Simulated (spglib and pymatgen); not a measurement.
**Zr₃Fe₂Si₃ structure problem**

```cif
data_Fe8Si12Zr12
_chemical_formula_sum 'Zr12 Fe8 Si12'
_space_group_name_H-M_alt 'Cmcm'
_space_group_IT_number 63
_space_group_name_Hall '-C 2c 2'
_cell_length_a 3.86212
_cell_length_b 10.09261
_cell_length_c 12.97724
_cell_angle_alpha 90.000
_cell_angle_beta 90.000
_cell_angle_gamma 90.000
loop_
_atom_site_label
_atom_site_type_symbol
_atom_site_symmetry_multiplicity
_atom_site_Wyckoff_symbol
_atom_site_fract_x
_atom_site_fract_y
_atom_site_fract_z
_atom_site_occupancy
Zr1 Zr 8 f 0.00000 0.07663 0.61373 1
Zr2 Zr 4 c 0.00000 0.63611 0.25000 1
Fe1 Fe 8 f 0.00000 0.21982 0.08079 1
Si1 Si 8 f 0.00000 0.61391 0.04135 1
Si2 Si 4 c 0.00000 0.33334 0.25000 1
```

Q: Compute the powder pattern for Ag Kα radiation (λ = 0.560885 Å).

A: Simulated powder pattern, Ag Kα, λ = 0.560885 Å (kinematic, ideal powder, no thermal factors, no anomalous dispersion; the 30 strongest lines at most, above 1 %, up to 2θ = 30°):

| 2θ (°) | d (Å) | I/Imax (%) | hkl |
|---|---|---|---|
| 8.92 | 3.607 | 8.6 | (110) |
| 9.26 | 3.475 | 10 | (111) |
| 9.80 | 3.284 | 19 | (023) |
| 10.21 | 3.153 | 15 | (112) |
| 12.94 | 2.490 | 83 | (131) |
| 13.00 | 2.477 | 17 | (041) |
| 13.35 | 2.412 | 100 | (114) |
| 13.63 | 2.363 | 16 | (132) |
| 13.96 | 2.308 | 28 | (025) |
| 14.73 | 2.188 | 62 | (133) |
| 14.79 | 2.179 | 25 | (043) |
| 14.90 | 2.163 | 26 | (006) |
| 16.13 | 1.998 | 14 | (134) |
| 16.70 | 1.931 | 45 | (200) |
| 20.63 | 1.567 | 8.6 | (154) |
| 21.22 | 1.523 | 8.6 | (241) |
| 21.60 | 1.497 | 18 | (137) |
| 21.65 | 1.493 | 11 | (064) |
| 21.83 | 1.481 | 16 | (225) |
| 21.95 | 1.473 | 10 | (155) |
| 22.38 | 1.445 | 15 | (243) |
| 22.45 | 1.440 | 16 | (206) |
| 23.97 | 1.351 | 22 | (170) |
| 24.18 | 1.339 | 9.6 | (119) |
| 26.55 | 1.221 | 9.9 | (1 1 10) |
| 27.09 | 1.197 | 9.4 | (331) |
| 27.30 | 1.188 | 12 | (314) |
| 27.47 | 1.181 | 11 | (264) |
| 28.02 | 1.158 | 8.5 | (333) |
| 28.34 | 1.146 | 12 | (176)+(315) |

Coordinates from mp-1105799 of the Materials Project (computed, not measured). Analysis: spglib and pymatgen, 0.01 Å.
